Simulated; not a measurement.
# Settings and their price: random alloy of the zinc-blende GaP-InP line, x = 0.375 (64 atoms)

The cell holds 64 atoms: 20 Ga, 32 P and 12 In. Its edges and angles: a = 11.357 Å, b = 11.357 Å, c = 11.357 Å, α = 90.0°, β = 90.0°, γ = 90.0°. It derives from GaP (zinc-blende GaP-InP) and InP, repeated 2×2×2. Zinc-blende GaP-InP: 64 atoms, 12 of 32 Ga sites given to In at random, cell and internal coordinates interpolated linearly between the end members (Vegard's rule); not relaxed, displaced by a Gaussian of 0.02 Å. Lattice constants are starting values near those of PBE.

Geometry: as in the input.

Reference run: Kohn-Sham DFT, PBE, PAW (set soft_2), plane waves, cutoff 750 eV, Γ point, gaussian smearing of 0.025 eV.

| Property | Result |
| --- | --- |
| r.m.s. force component | 0.664 eV/Å |
| gap (highest filled to lowest empty level) | 0.9351 eV |
| SCF cycles | 8 |
| time | 38 s on 4 threads of Arm Neoverse V1, shared host |

Variants, in no order:
A. support functions medium, radius 4.75 Å
B. support functions medium
C. support functions medium, radius 4.46 Å

**Question.** Rank the variants by how far their forces lie from the reference's, least first.

A, C, B.

| variant | Δ force, r.m.s. (meV/Å) | share of r.m.s. force (%) | time over the reference's |
| --- | --- | --- | --- |
| A. support functions medium, radius 4.75 Å | 0.075 | 0.0113 | 6.1 |
| C. support functions medium, radius 4.46 Å | 0.122 | 0.0184 | 5.6 |
| B. support functions medium | 0.196 | 0.0296 | 4.5 |

[Hosts, paths, dates, database ids (printed as entryN), source tags and the programs' standing remarks are cut or masked in the printed files.]
